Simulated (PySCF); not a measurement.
Gas-phase reaction: 5 SiH₂ + C₄H₆ (butadiene) + CH₄ → 5 H₂CSiH₂

Method: PySCF energies plus ideal-gas RRHO corrections (1 bar). † marks an energy on the PBE0/def2-TZVP geometry and frequencies; other levels use their own. MP2 freezes the core. 6-31G* has spherical d functions here. All species are closed-shell singlets. H₂CSiH₂: computed as isolated molecules; such fragments, hydroxides, amides, oligomers or adducts are transient or little studied in the gas. MP2 isn't extrapolated to the basis-set limit.

PBE/def2-TZVP† gives ΔH°(298 K) = -448 kJ.

### Question
What do HF/def2-TZVP†, HF/6-31G*, MP2/def2-TZVPP† give?

### Answer
HF/def2-TZVP†: -249 kJ; HF/6-31G*: -171 kJ; MP2/def2-TZVPP†: -472 kJ. For scale, ΔH°(298 K) is -448 kJ at this level, -380 kJ at ωB97M-V/def2-TZVP†, and runs from -537 to -171 kJ over the 20 levels computed.
